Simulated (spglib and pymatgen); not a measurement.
## Sr2SiO4: one structure

Space group P2₁/c (No. 14); a = 5.6807 Å, b = 7.0973 Å, c = 11.0135 Å, α = γ = 90.00°, β = 117.86°

| atom | site | symmetry | x | y | z |
|---|---|---|---|---|---|
| Sr | 4e | 1 | 0.0291 | 0.0002 | 0.3025 |
| Sr | 4e | 1 | 0.3132 | 0.1578 | 0.0768 |
| Si | 4e | 1 | 0.3400 | 0.7212 | 0.0816 |
| O | 4e | 1 | 0.3454 | 0.2685 | 0.3216 |
| O | 4e | 1 | 0.1559 | 0.8224 | 0.1418 |
| O | 4e | 1 | 0.7566 | 0.1809 | 0.0703 |
| O | 4e | 1 | 0.2907 | 0.4959 | 0.0697 |

### Question
List the strongest reflections for Cu Kα1 radiation (λ = 1.54056 Å).

### Answer
Simulated powder pattern, Cu Kα1, λ = 1.54056 Å (kinematic, ideal powder, no thermal factors, no anomalous dispersion; the 30 strongest lines at most, above 1 %, up to 2θ = 90°):

```
2θ (°)  d (Å)  I/Imax (%)       hkl
------  -----  ----------  --------
26.59   3.349          32     (111)
27.77   3.209          46  (-1 1 3)
29.67   3.008          35  (-1 2 1)
30.26   2.952          27     (013)
30.83   2.898          72     (120)
30.96   2.886          84     (102)
31.16   2.868          41     (022)
31.35   2.851          47  (-1 2 2)
31.52   2.836         100  (-2 0 2)
32.50   2.753          59  (-1 0 4)
37.52   2.395          31     (023)
39.09   2.303          19     (014)
39.15   2.299          52     (031)
39.70   2.269          19  (-2 1 4)
42.18   2.141          13  (-2 2 3)
43.08   2.098          13     (211)
43.12   2.096          12  (-1 1 5)
44.15   2.050          32     (220)
45.40   1.996          14  (-2 1 5)
45.67   1.985          15  (-2 2 4)
48.43   1.878          21     (015)
48.72   1.867          14     (221)
50.76   1.797          11  (-2 3 1)
50.84   1.794          15  (-2 2 5)
51.45   1.775          16  (-2 3 3)
54.79   1.674          20     (300)
55.36   1.658          13  (-3 2 2)
55.93   1.643          27     (133)
57.22   1.609          19  (-1 3 5)
65.80   1.418          14  (-4 0 4)
```

Structure: Materials Project mp-18510, relaxed with DFT. Worked out with spglib and pymatgen to 0.01 Å.
